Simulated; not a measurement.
## Mo(110) / 1 layer V(110) / Mo(110): resistance against film thickness

Aim: what a thin film of another metal adds to the resistance, first Mo(110) / 1 layer V(110) / Mo(110).

Calculated with an electronic-structure code; plane-wave DFT, LDA, PAW files; ballistic transport by layer matching (Landauer), zero bias; PAW set soft_1.

Most raw output is cut from this account.

**1. The structure**

The cell holds 10 atoms: 9 Mo and 1 V. Its edges and angles: a = 2.725 Å, b = 2.725 Å, c = 22.006 Å, α = 90.0°, β = 90.0°, γ = 109.5°. It derives from Mo and V. Regions: lead, 9 atoms (9 Mo); films, 1 atom (1 V). The structure is stacked along c, and the current runs across the ab planes.

**2. With 1 layer**

The film is laid into the lead at the lead's in-plane lattice, and the cell closes on the lead's own image. The mesh across the current, 28×28, is finer than the density's, because channels open and close sharply across the zone. Energies from -1 to 1 eV in steps of 0.036 eV cover the slope of the Fermi function at 300 K, so the program can form a conductance.

input.yaml

```yaml
crystal:
  lattice:
    - [1.5735, -2.2252650404, 0.0]
    - [1.5735, 2.2252650404, 0.0]
    - [0.0, 0.0, 22.0057133163]
  atoms:
    - { symbol: Mo, position: [0.0, 0.0, 0.0505610749] }
    - { symbol: Mo, position: [0.5, 0.5, 0.1516832248] }
    - { symbol: Mo, position: [0.0, 0.0, 0.2528053747] }
    - { symbol: Mo, position: [0.5, 0.5, 0.3539275246] }
    - { symbol: V, position: [0.0, 0.0, 0.4494389251] }
    - { symbol: Mo, position: [0.5, 0.5, 0.5449503255] }
    - { symbol: Mo, position: [0.0, 0.0, 0.6460724754] }
    - { symbol: Mo, position: [0.5, 0.5, 0.7471946253] }
    - { symbol: Mo, position: [0.0, 0.0, 0.8483167752] }
    - { symbol: Mo, position: [0.5, 0.5, 0.9494389251] }
kpoints:
  mp_grid: { grid: [15, 15, 2] }
hamiltonian:
  xc: lda
  pseudopotentials: { kind: paw, paw: { folder: soft_1 }, xc_functional: pbe }
scf:
  occupations: { method: fermi_dirac, width: 0.1 }
output:
  transmission: { leads: [[0, 1]], kmesh: [28, 28], e_range: [-1.0, 1.0], de: 0.036 }
  write_potential: true
  write_density: true
  volumetric_format: npy
  elf: true
```

The run is started by

```console
$ dft run input.yaml --threads 4 --pin off --max-ram 8192MiB --backend cpu --events-out ev --progress --plain --runs-dir out
```

Elapsed: 3.9 min, on 4 threads of Intel Xeon Platinum 8488C (Sapphire Rapids), shared host; peak memory 1.6 GiB.

This run has no spin polarisation, although V can carry a moment.

This step gave:

```
free energy                                                                : -46446.6067 eV
energy at zero smearing                                                    : -46446.5012 eV
Fermi energy                                                               : 20.35 eV
cell area                                                                  : 7.003 Å²
step of the lead's potential                                               : 3 meV
ballistic conductance of the lead                                          : 1.21e15 S/m²
estimated errors of the lead's conductance                                 : 0, 6.5, 3.4 % (band edges, k-mesh, distance from neutral)
lead conductance per cell                                                  : 1.090 G₀
conductance of the junction                                                : 8.88e14 S/m²
junction conductance per cell                                              : 0.8025 G₀
estimated errors of the junction's conductance                             : 0.2, 0, 6.7, 0.8, 0.8 % (energy step, band edges, k-mesh, leads' steps, distance from neutral)
area resistance that the stack adds (contact term taken off, spin by spin) : 0.2969 fΩ m²
```

Per spin. The transmission, zone mean by energy, zero at the Fermi level:

energy (eV), transmission, zone mean and a bar from the least value:
```
   -1.000       0.82 ####
   -0.928       0.85 #####
   -0.892       0.85 #####
   -0.856       0.84 #####
   -0.784       0.84 ####
   -0.712       0.82 ###
   -0.676       0.82 ###
   -0.604       0.82 ###
   -0.532       0.80 ##
   -0.460       0.78 #
   -0.388       0.77 #
   -0.316       0.76 
   -0.244       0.77 #
   -0.172       0.77 #
   -0.100       0.79 ##
   -0.028       0.79 ##
    0.008       0.81 ###
    0.080       0.81 ###
    0.152       0.80 ##
    0.224       0.82 ####
    0.296       0.87 ######
    0.368       0.92 ########
    0.440       0.97 ###########
    0.512       1.01 ##############
    0.584       1.07 #################
    0.656       1.14 ####################
    0.692       1.15 #####################
    0.764       1.19 #######################
    0.836       1.27 ###########################
    0.908       1.32 ##############################
    0.980       1.31 #############################
```

Per spin. Open channels, zone mean, lead against energy, zero at the Fermi level:

energy (eV), open channels, zone mean, lead and a bar from the least value:
```
   -1.000       1.19 #######
   -0.928       1.16 ######
   -0.856       1.11 #####
   -0.784       1.10 ####
   -0.712       1.08 ###
   -0.676       1.11 ####
   -0.604       1.11 #####
   -0.532       1.09 ####
   -0.460       1.02 #
   -0.388       0.98 
   -0.316       1.05 ##
   -0.244       1.08 ####
   -0.172       1.05 ###
   -0.100       1.05 ##
   -0.028       1.05 ###
    0.008       1.08 ###
    0.080       1.15 ######
    0.152       1.16 ######
    0.224       1.30 ###########
    0.296       1.44 ################
    0.368       1.42 ###############
    0.440       1.49 ##################
    0.512       1.56 ####################
    0.584       1.60 ######################
    0.656       1.68 #########################
    0.692       1.72 ##########################
    0.764       1.76 ###########################
    0.836       1.81 #############################
    0.908       1.83 ##############################
    0.980       1.83 ##############################
```

Transmission over k1 and k2. At 0.0080 eV from the Fermi level.

Values, 12 rows by 16 columns, each cell a mean:
```
1.81 1.85 1.72 0.99 0.00 0.00 0.12 1.39 1.76 1.86 0.56 0.00 0.42 0.98 1.57 1.84
1.65 1.54 1.05 1.22 0.34 0.04 0.00 0.25 0.83 1.08 0.33 0.11 0.38 0.92 1.01 1.25
0.56 0.56 0.85 1.73 1.45 1.05 0.22 0.00 0.00 0.19 0.83 0.79 0.38 0.44 0.55 0.56
0.00 0.00 0.03 0.67 1.62 2.11 1.70 0.18 0.03 0.37 1.09 0.98 0.87 0.38 0.01 0.00
0.95 0.08 0.00 0.04 0.68 1.71 1.22 0.91 1.12 1.07 0.90 0.71 0.58 0.41 1.11 1.37
1.80 1.56 0.41 0.00 0.00 0.13 0.94 1.91 1.89 1.62 0.53 0.02 0.00 0.29 1.56 1.77
1.82 1.81 1.37 0.08 0.11 0.32 1.06 1.62 1.82 1.39 0.58 0.38 0.00 0.00 0.48 1.28
0.50 0.55 0.26 0.71 0.91 1.16 0.86 0.63 0.42 0.80 2.27 1.96 0.80 0.08 0.00 0.00
0.00 0.00 0.03 0.50 0.68 0.96 0.76 0.02 0.02 0.29 1.51 1.66 1.51 0.66 0.05 0.00
1.06 0.98 0.93 0.60 0.33 0.63 0.47 0.25 0.00 0.00 0.12 0.62 1.56 1.41 1.03 1.12
1.76 1.53 1.05 0.97 0.00 0.01 1.05 1.77 1.24 0.17 0.00 0.00 0.52 1.06 1.56 1.89
1.79 1.84 1.47 0.99 0.00 0.00 1.30 1.82 1.78 1.41 0.20 0.00 0.42 1.26 1.89 1.81
```
Columns: k1 (b1) from -0.5 to 0.464; rows upwards: k2 (b2) from -0.5 to 0.464.

Open channels over k1 and k2. At 0.0080 eV from the Fermi level.

Ten even steps from '0' (0.00) to '9' (3.43), each cell a mean:
```
5555522000004555550000222555
5555422000000555550000222455
5553226300000225521100222233
3332378544000000022222222222
2222779555510000022222222222
0000255555550000022222220000
0000055557772222255522222000
0000004558882333335522222000
5200000336663555532411112555
5533000002245555552200005555
5555000002255555552200001555
5555500002255555552200000445
5555311114245555455522000003
2222122225423333288855300000
0000222225552222288855550000
0000022222220000055555551000
1111122222220000025555877111
2222222222220000001555984222
5332222002215500000004732355
5553222000055555000000223555
5555222000055555300000225555
5555522000055555540000225555
```
Columns: k1 (b1) from -0.5 to 0.464; rows upwards: k2 (b2) from -0.5 to 0.464.

ELF in the ca plane at fractional y = 0.000, with atoms of Mo and V within 0.2 Å of it. It is the smooth field of the valence electrons, not physical close to the nuclei.

Ten even steps from '0' (0.18) to '9' (0.71), each cell a mean:
```
88941432331697961332340389930432331697961332
89612321231279721321241047501321231279721331
33113322243124213321244101004421243124213421
22245322245321235422245421145422245321235422
12124322244112124421245200025421244212124422
67312321232157511321242024202321232157511321
99831422331599951332340279720332331499941332
75951433431784871333440499940443331784871343
```
Columns run along c (16.0 Å, from fractional 0.04 to 0.77 of the cell), rows up along a (2.7 Å). Atoms in or near the plane, at fractional coordinates: Mo at (0.05, 0.00), Mo at (0.25, 0.00), V at (0.45, 0.00), Mo at (0.65, 0.00).

Electrostatic potential energy in the ca plane at fractional y = 0.000, with atoms of Mo and V within 0.2 Å of it. With pseudopotentials it is smooth inside the atoms' cores, unlike the true potential.

Values in eV, 5 rows by 16 columns, each cell a mean:
```
-43   8  20  18 -31 -21  20  21   0 -18  16  20  11 -42  -4  20
  0  18  18  20   5   9  20  19  16   7  20  18  19   1  15  19
 15  21  18  20  17  18  20  19  21  18  21  18  21  15  20  19
-16  15  19  19  -8  -1  20  20  11  -4  19  19  17 -15   9  19
-49   5  21  18 -38 -27  20  21  -3 -19  15  21   8 -48  -9  21
```
Columns run along c (16.0 Å, from fractional 0.04 to 0.77 of the cell; values clipped at the 3rd and 97th percentile), rows up along a (2.7 Å). Atoms in or near the plane, at fractional coordinates: Mo at (0.05, 0.00), Mo at (0.25, 0.00), V at (0.45, 0.00), Mo at (0.65, 0.00).

Valence density in the ca plane at fractional y = 0.000, with atoms of Mo and V within 0.2 Å of it. It is the smooth field of the valence electrons, not physical close to the nuclei.

Ten steps, logarithmic in the rise over the least value, from '0' (0 e/Å³) to '9' (15 e/Å³), each cell a mean:
```
88741000002578752000001589841000002578752000
66520000001366631000000256520000001366631000
33210011000133310001100012200011000134310001
11100011100011100001100000000011000011100001
22100011000022210001100001000011000022200001
55420000000255520000000145410000000245520000
77631000001477751000000478740000001477741000
88741000002688862000001589951000002578852000
```
Columns run along c (16.0 Å, from fractional 0.04 to 0.77 of the cell), rows up along a (2.7 Å). Atoms in or near the plane, at fractional coordinates: Mo at (0.05, 0.00), Mo at (0.25, 0.00), V at (0.45, 0.00), Mo at (0.65, 0.00).

The lead's potential steps by 3 meV from period to period, small in itself. The program estimates the junction's conductance to 6.7 % from the k-mesh, 0.8 % from the leads' distance from neutral and 0.8 % from their steps.

By hand: 1/G − 1/G_lead = 1/0.8879 − 1/1.206 = 0.297 fΩ m² with G in 10¹⁵ S/m².

**3. With 3 layers, k-mesh 15×15×1, film layers 3**

The stack now holds 3 film layers; the k-mesh follows the cell, and the energies span -0.27 to 0.27 eV.

System of this step: Mo(110) / 3 layers V(110) / Mo(110). The cell holds 12 atoms: 9 Mo and 3 V. Cell: a = 2.725 Å, b = 2.725 Å, c = 25.962 Å, α = 90.0°, β = 90.0°, γ = 109.5°. It derives from Mo and V. Regions: lead, 9 atoms (9 Mo); films, 3 atoms (3 V). The structure is stacked along c, and the current runs across the ab planes.

input.yaml

```yaml
crystal:
  lattice:
    - [1.5735, -2.2252650404, 0.0]
    - [1.5735, 2.2252650404, 0.0]
    - [0.0, 0.0, 25.9623692219]
  atoms:
    - { symbol: Mo, position: [0.0, 0.0, 0.042855585] }
    - { symbol: Mo, position: [0.5, 0.5, 0.1285667549] }
    - { symbol: Mo, position: [0.0, 0.0, 0.2142779248] }
    - { symbol: Mo, position: [0.5, 0.5, 0.2999890948] }
    - { symbol: V, position: [0.0, 0.0, 0.3809445915] }
    - { symbol: V, position: [0.5, 0.5, 0.457144415] }
    - { symbol: V, position: [0.0, 0.0, 0.5333442385] }
    - { symbol: Mo, position: [0.5, 0.5, 0.6142997353] }
    - { symbol: Mo, position: [0.0, 0.0, 0.7000109052] }
    - { symbol: Mo, position: [0.5, 0.5, 0.7857220752] }
    - { symbol: Mo, position: [0.0, 0.0, 0.8714332451] }
    - { symbol: Mo, position: [0.5, 0.5, 0.957144415] }
kpoints:
  mp_grid: { grid: [15, 15, 1] }
hamiltonian:
  xc: lda
  pseudopotentials: { kind: paw, paw: { folder: soft_1 }, xc_functional: pbe }
scf:
  occupations: { method: fermi_dirac, width: 0.1 }
output:
  transmission:
    leads: [[0, 1]]
    kmesh: [28, 28]
    e_range: [-0.27, 0.27]
    de: 0.036
  write_potential: true
  write_density: true
  volumetric_format: npy
```

The job ended after 2.2 min (4 threads; peak memory 1.2 GiB; 7.3 min of CPU time).

Numbers from this step:

```yaml
free_energy: -52167.4372 eV
energy_at_zero_smearing: -52167.2824 eV
fermi_energy: 19.62 eV
step_of_the_lead_s_potential: 5.7 meV
ballistic_conductance_of_the_lead: 1.20e15 S/m²
estimated_errors_of_the_lead_s_conductance: 0, 6.5, 3.9 % (band edges, k-mesh, distance from neutral)
lead_conductance_per_cell: 1.084 G₀
conductance_of_the_junction: 7.25e14 S/m²
junction_conductance_per_cell: 0.6551 G₀
estimated_errors_of_the_junction_s_conductance: 0.2, 0, 7.6, 2.1, 0.6 % (energy step, band edges, k-mesh, leads' steps, distance from neutral)
area_resistance_that_the_stack_adds_contact_term_taken_off_spin_by_spin: 0.5462 fΩ m²
```

Per spin. Table of transmission, zone mean by energy, zero at the Fermi level:

```
energy (eV)  transmission, zone mean
     -0.270                    0.662
     -0.234                    0.674
     -0.198                    0.667
     -0.162                    0.662
     -0.126                    0.664
     -0.090                    0.669
     -0.054                    0.655
     -0.018                    0.656
      0.018                    0.650
      0.054                    0.658
      0.090                    0.649
      0.126                    0.627
      0.162                    0.622
      0.198                    0.617
      0.234                    0.608
      0.270                    0.608
```

The conductance of the junction is 7.2e14 S/m², 18 % under the 8.9e14 S/m² of the last finished run.

**4. With 5 layers, k-mesh 15×15×1, film layers 5**

The stack now holds 5 film layers; the k-mesh follows the cell, and the energies span -0.27 to 0.27 eV.

System of this step: Mo(110) / 5 layers V(110) / Mo(110). The cell holds 14 atoms: 9 Mo and 5 V. Its edges and angles: a = 2.725 Å, b = 2.725 Å, c = 29.919 Å, α = 90.0°, β = 90.0°, γ = 109.5°. It derives from Mo and V. Regions: lead, 9 atoms (9 Mo); films, 5 atoms (5 V). The structure is stacked along c, and the current runs across the ab planes.

input.yaml, the sections that differ from step 3:

```yaml
crystal:
  lattice:
    - [1.5735, -2.2252650404, 0.0]
    - [1.5735, 2.2252650404, 0.0]
    - [0.0, 0.0, 29.9190251275]
  atoms:
    - { symbol: Mo, position: [0.0, 0.0, 0.0371881275] }
    - { symbol: Mo, position: [0.5, 0.5, 0.1115643824] }
    - { symbol: Mo, position: [0.0, 0.0, 0.1859406373] }
    - { symbol: Mo, position: [0.5, 0.5, 0.2603168923] }
    - { symbol: V, position: [0.0, 0.0, 0.3305663903] }
    - { symbol: V, position: [0.5, 0.5, 0.3966891314] }
    - { symbol: V, position: [0.0, 0.0, 0.4628118725] }
    - { symbol: V, position: [0.5, 0.5, 0.5289346136] }
    - { symbol: V, position: [0.0, 0.0, 0.5950573548] }
    - { symbol: Mo, position: [0.5, 0.5, 0.6653068528] }
    - { symbol: Mo, position: [0.0, 0.0, 0.7396831077] }
    - { symbol: Mo, position: [0.5, 0.5, 0.8140593627] }
    - { symbol: Mo, position: [0.0, 0.0, 0.8884356176] }
    - { symbol: Mo, position: [0.5, 0.5, 0.9628118725] }
# kpoints, hamiltonian, scf, output: as in step 3
```

The job ended after 2.5 min (4 threads; peak memory 1.5 GiB; 8.5 min of CPU time).

This step gave:

| Property | Result |
| --- | --- |
| free energy | -57888.2265 eV |
| energy at zero smearing | -57888.0168 eV |
| Fermi energy | 19.11 eV |
| step of the lead's potential | 5.4 meV |
| ballistic conductance of the lead | 1.21e15 S/m² |
| estimated errors of the lead's conductance | 0, 6.5, 3.3 % (band edges, k-mesh, distance from neutral) |
| lead conductance per cell | 1.091 G₀ |
| conductance of the junction | 7.45e14 S/m² |
| junction conductance per cell | 0.6737 G₀ |
| estimated errors of the junction's conductance | 0.2, 0, 7.6, 2.7, 0.6 % (energy step, band edges, k-mesh, leads' steps, distance from neutral) |
| area resistance that the stack adds (contact term taken off, spin by spin) | 0.5130 fΩ m² |

Per spin. The transmission, zone mean by energy, zero at the Fermi level:

```
energy (eV)  transmission, zone mean
     -0.270                    0.682
     -0.234                    0.689
     -0.198                    0.696
     -0.162                    0.681
     -0.126                    0.687
     -0.090                    0.693
     -0.054                    0.673
     -0.018                    0.671
      0.018                    0.678
      0.054                    0.674
      0.090                    0.661
      0.126                    0.645
      0.162                    0.613
      0.198                    0.596
      0.234                    0.589
      0.270                    0.597
```

The conductance of the junction is 7.5e14 S/m², 2.8 % over the 7.2e14 S/m² of the last finished run, within the error estimates, leads' steps apart, of 7.6 and 7.6 %.

**5. With 7 layers, k-mesh 15×15×1, film layers 7**

The stack now holds 7 film layers; the k-mesh follows the cell, and the energies span -0.27 to 0.27 eV.

System of this step: Mo(110) / 7 layers V(110) / Mo(110). The cell holds 16 atoms: 9 Mo and 7 V. Cell: a = 2.725 Å, b = 2.725 Å, c = 33.876 Å, α = 90.0°, β = 90.0°, γ = 109.5°. It derives from Mo and V. Regions: lead, 9 atoms (9 Mo); films, 7 atoms (7 V). The structure is stacked along c, and the current runs across the ab planes.

input.yaml, the sections that differ from step 4:

```yaml
crystal:
  lattice:
    - [1.5735, -2.2252650404, 0.0]
    - [1.5735, 2.2252650404, 0.0]
    - [0.0, 0.0, 33.8756810331]
  atoms:
    - { symbol: Mo, position: [0.0, 0.0, 0.0328445801] }
    - { symbol: Mo, position: [0.5, 0.5, 0.0985337404] }
    - { symbol: Mo, position: [0.0, 0.0, 0.1642229007] }
    - { symbol: Mo, position: [0.5, 0.5, 0.2299120609] }
    - { symbol: V, position: [0.0, 0.0, 0.2919564666] }
    - { symbol: V, position: [0.5, 0.5, 0.3503561177] }
    - { symbol: V, position: [0.0, 0.0, 0.4087557688] }
    - { symbol: V, position: [0.5, 0.5, 0.4671554199] }
    - { symbol: V, position: [0.0, 0.0, 0.525555071] }
    - { symbol: V, position: [0.5, 0.5, 0.583954722] }
    - { symbol: V, position: [0.0, 0.0, 0.6423543731] }
    - { symbol: Mo, position: [0.5, 0.5, 0.7043987788] }
    - { symbol: Mo, position: [0.0, 0.0, 0.7700879391] }
    - { symbol: Mo, position: [0.5, 0.5, 0.8357770993] }
    - { symbol: Mo, position: [0.0, 0.0, 0.9014662596] }
    - { symbol: Mo, position: [0.5, 0.5, 0.9671554199] }
# kpoints, hamiltonian, scf, output: as in step 4
```

Run time: 2.7 min. Hardware: 4 threads; peak memory 1.9 GiB; 9.5 min of CPU time.

Numbers from this step:

```yaml
free_energy: -63609.0226 eV
energy_at_zero_smearing: -63608.7562 eV
fermi_energy: 18.71 eV
step_of_the_lead_s_potential: 5.8 meV
ballistic_conductance_of_the_lead: 1.20e15 S/m²
estimated_errors_of_the_lead_s_conductance: 0, 6.5, 3.5 % (band edges, k-mesh, distance from neutral)
lead_conductance_per_cell: 1.089 G₀
conductance_of_the_junction: 7.32e14 S/m²
junction_conductance_per_cell: 0.6613 G₀
estimated_errors_of_the_junction_s_conductance: 0, 0, 7.4, 3.4, 0.5 % (energy step, band edges, k-mesh, leads' steps, distance from neutral)
area_resistance_that_the_stack_adds_contact_term_taken_off_spin_by_spin: 0.5363 fΩ m²
```

Per spin. The transmission, zone mean by energy, zero at the Fermi level:

| energy (eV) | transmission, zone mean |
| --- | --- |
| -0.270 | 0.656 |
| -0.234 | 0.671 |
| -0.198 | 0.685 |
| -0.162 | 0.670 |
| -0.126 | 0.679 |
| -0.090 | 0.686 |
| -0.054 | 0.670 |
| -0.018 | 0.659 |
| 0.018 | 0.656 |
| 0.054 | 0.666 |
| 0.090 | 0.652 |
| 0.126 | 0.644 |
| 0.162 | 0.618 |
| 0.198 | 0.602 |
| 0.234 | 0.579 |
| 0.270 | 0.579 |

The conductance of the junction is 7.3e14 S/m², 1.8 % under the 7.5e14 S/m² of the last finished run, within the error estimates, leads' steps apart, of 7.6 and 7.4 %.

[end of part 1 of 2]

[Logs are printed without paths, hosts, clocks, repeated set-up lines and the standing remarks that a program may print on its own settings, such as how far it seeks lower states.]

[Hosts, paths, dates, database ids (printed as entryN), source tags and the programs' standing remarks are cut or masked in the printed files.]
